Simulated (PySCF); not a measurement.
Gas-phase reaction: BHCl₂ + 2 Cl ⇌ BCl₃ + HCl

Energies from PySCF (xtb for GFN2), thermal terms from the rigid-rotor harmonic-oscillator model, ideal gas at 1 bar. † marks an energy on the PBE0/def2-TZVP geometry and frequencies; other levels use their own. MP2 and CCSD(T) freeze the core. Open shells (unrestricted): Cl (multiplicity 2); the rest are closed-shell singlets. GFN2 has no spin-polarisation term. Spin-orbit splitting is ignored; it lowers the true energy and changes the entropy of Cl. MP2 isn't extrapolated to the basis-set limit. CCSD(T) isn't extrapolated to the basis-set limit.

GFN2-xTB gives ΔH°(298 K) = -408 kJ.

### Question
What do CCSD(T)/def2-TZVPP†, MP2/def2-TZVPP†, ωB97X-V/def2-TZVP† give?

### Answer
CCSD(T)/def2-TZVPP†: -475 kJ; MP2/def2-TZVPP†: -510 kJ; ωB97X-V/def2-TZVP†: -489 kJ. For scale, ΔH°(298 K) is -408 kJ at this level, -498 kJ at ωB97M-V/def2-TZVP†, and runs from -595 to -295 kJ over the 20 levels computed († marks an energy on the PBE0/def2-TZVP geometry).
